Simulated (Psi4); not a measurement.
A dimer, F2Mg ··· H3N (SMILES [F][Mg][F] and N); the first 3 atoms form monomer A.

```
7

Mg     0.0000     0.0001     0.0002
F     -0.2133     1.3807    -1.0542
F      0.2133    -1.3808     1.0540
N     -0.2036     2.2136     2.9098
H     -0.9947     1.9972     3.5053
H     -0.3101     3.1740     2.6036
H      0.6289     2.1713     3.4865
```

Problem. What interaction energy does SAPT0/jun-cc-pVDZ, frozen core in Psi4 give, and which attractive term is the largest?

Solution. Total -26.49 kJ/mol: electrostatics -24.76, exchange 1.36, induction -2.27, dispersion -0.82. The most attractive term is electrostatics.
